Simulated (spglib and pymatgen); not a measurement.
Space group R3m, hexagonal axes (No. 160); a = 4.4526 Å, b = 4.4526 Å, c = 11.9255 Å, α = 90.00°, β = 90.00°, γ = 120.00°

| atom | site | symmetry | x | y | z |
|---|---|---|---|---|---|
| Sb | 3a | 3m | 0.0000 | 0.0000 | 0.2320 |
| Bi | 3a | 3m | 0.0000 | 0.0000 | 0.7680 |

In the conventional cell, repeated periodically, the Bi atom at (0.0000, 0.0000, 0.7680) of the first cell is removed; no atom relaxes.

Task: What space group results, and how do the sites split?

Result: Trigonal, point group 3m (order 6, from 6), Pearson symbol hP5. (No energy is implied.) Sites in one of the equivalent settings:

Space group P3m1 (No. 156); a = b = 4.453 Å, c = 11.925 Å, α = β = 90.00°, γ = 120.00°

```csv
atom,site,symmetry,x,y,z
Sb,1a,3m.,0.0000,0.0000,0.2320
Bi,1c,3m.,0.6667,0.3333,0.1014
Sb,1c,3m.,0.6667,0.3333,0.5653
Bi,1b,3m.,0.3333,0.6667,0.4347
Sb,1b,3m.,0.3333,0.6667,0.8986
```

The structure is the DFT-relaxed one (GGA, GGA+U or r2SCAN) of Materials Project entry mp-1227290. By spglib and pymatgen, symprec 0.01 Å.
